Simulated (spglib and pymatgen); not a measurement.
KTe2F9: a form to analyse

This cell was written in a non-standard basis with a shifted origin.

```yaml
crystal:
  lattice:
    - [2.82225, 6.07009, 8.75858]
    - [0.87020, 3.12361, -8.75858]
    - [-1.85895, 6.07009, 8.75858]
  atoms:
    - { symbol: F, position: [0.45666, 0.47697, 0.79387] }
    - { symbol: F, position: [0.39516, 0.15077, 0.69097] }
    - { symbol: F, position: [0.16576, 0.85537, 0.94577] }
    - { symbol: F, position: [0.64776, 0.95917, 0.61637] }
    - { symbol: F, position: [0.24826, 0.92147, 0.37837] }
    - { symbol: F, position: [0.79466, 0.18847, 0.92897] }
    - { symbol: F, position: [0.76516, 0.03957, 0.14917] }
    - { symbol: F, position: [0.27776, 0.07037, 0.15817] }
    - { symbol: F, position: [0.87716, 0.25457, 0.36157] }
    - { symbol: F, position: [0.03366, 0.61357, 0.43687] }
    - { symbol: F, position: [0.58626, 0.63297, 0.51347] }
    - { symbol: F, position: [0.00926, 0.49637, 0.87047] }
    - { symbol: F, position: [0.66796, 0.65737, 0.96657] }
    - { symbol: F, position: [0.37496, 0.45257, 0.34077] }
    - { symbol: F, position: [0.32376, 0.27967, 0.61537] }
    - { symbol: F, position: [0.16076, 0.79827, 0.61477] }
    - { symbol: F, position: [0.88216, 0.31167, 0.69257] }
    - { symbol: F, position: [0.71916, 0.83027, 0.69197] }
    - { symbol: K, position: [0.40456, 0.33637, 0.00947] }
    - { symbol: K, position: [0.63836, 0.77357, 0.29787] }
    - { symbol: Te, position: [0.14286, 0.28447, 0.56977] }
    - { symbol: Te, position: [0.37716, 0.82187, 0.88797] }
    - { symbol: Te, position: [0.90006, 0.82547, 0.73757] }
    - { symbol: Te, position: [0.66576, 0.28807, 0.41937] }
```

Task: Reduce this cell to its standard setting and name the space group.

Result: Triclinic, point group -1, Pearson symbol aP24; the primitive cell holds 24 atoms. Sites, in one of the equivalent choices of origin:

Space group P-1 (No. 2); a = 4.6812 Å, b = 9.2467 Å, c = 9.3395 Å, α = 108.82°, β = 95.35°, γ = 96.14°

```tsv
atom	site	symmetry	x	y	z
K	2i	1	0.3831	0.2389	0.4575
Te	2i	1	0.3557	0.0900	0.8231
Te	2i	1	0.1214	0.5375	0.8080
F	2i	1	0.3023	0.7640	0.0393
F	2i	1	0.4352	0.0754	0.1534
F	2i	1	0.2268	0.4515	0.0850
F	2i	1	0.1393	0.6004	0.3571
F	2i	1	0.0122	0.2954	0.2368
F	2i	1	0.6263	0.0890	0.6848
F	2i	1	0.6465	0.4594	0.3570
F	2i	1	0.8557	0.0636	0.3640
F	2i	1	0.2563	0.2608	0.7454
```

The structure is the DFT-relaxed one (GGA, GGA+U or r2SCAN) of Materials Project entry mp-29144. Worked out with spglib and pymatgen to 0.01 Å.
